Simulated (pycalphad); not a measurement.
Source of the numbers: pycalphad with the COST 507 light-alloy database (1999); pressure 1 atm. These are 1990s assessments: newer ones move some temperatures and phases. Phase fractions are per mole of atoms.

Problem. Give the equilibrium state of Al-20.85Cu-6.09Mg (at.%) at 507 °C.

Solution. LIQUID, fraction 0.611, with 15.8 Cu, 9.8 Mg at.%; ALCU_THETA, fraction 0.344, with 32.2 Cu, no Mg at.%; FCC_A1, fraction 0.045, with 2.6 Cu, 2.9 Mg at.%.

Problem. Give the equilibrium state of Al-20.85Cu-6.09Mg (at.%) at 427 °C.

Solution. ALCU_THETA, fraction 0.460, with 32.7 Cu, no Mg at.%; FCC_A1, fraction 0.320, with 1.0 Cu, 1.8 Mg at.%; SPHASE, fraction 0.220, with 25.0 Cu, 25.0 Mg at.%.

Database names, with the compositions (at.%) that they take in these runs: ALCU_THETA: Al 67 Cu 32; SPHASE: Al 50 Cu 25 Mg 25. FCC_A1 is fcc. An entry "none" or "no" means that the model of the phase leaves that element out.
